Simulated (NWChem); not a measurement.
Two isomers of C2H4FNOSi, each optimised at PBE0/def2-SVP with NWChem. Flexible species stand in one conformer each, which need not be the lowest. 

A: [SiH2]1OC=N[C@H]1F
B: C(=N[SiH2]CF)=O

### Question
Which is lower in energy, by how much, and how do their other properties compare?

### Answer
B is lower by 15.5 kcal/mol in electronic energy; with zero-point energies, B − A = -16.9 kcal/mol.
```csv
,A,B
highest occupied level (eV),-7.52,-8.33
orbital gap (eV),7.26,8.88
dipole (D),2.35,2.91
highest harmonic frequency (cm⁻¹),3208,3105
zero-point energy (kcal/mol),39.9,38.6
```
